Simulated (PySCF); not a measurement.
disilene anion (H4Si2), SMILES [SiH2]=[SiH2] (connectivity only; charge and spin as stated), charge -1, multiplicity 2.

Geometry: PBE-D3(BJ)/def2-TZVPD. The spin state was assumed, not searched.

Level of theory: SMD-B3LYP/def2-SVPD run with PySCF.

Solvation free energies are E(SMD) − E(gas) at the gas-phase geometry, for 1 M in both phases.

Task: Estimate the solvation free energies in water, ethylethanoate, acetone. (The exact figures need the calculation; the answer reports its results.)

Result: 
```tsv
solvent	ΔG(solv) (kcal/mol)	its non-electrostatic (CDS) part
water	-47.3	2.3
ethylethanoate	-42.2	-0.5
acetone	-48.2	-0.5
```
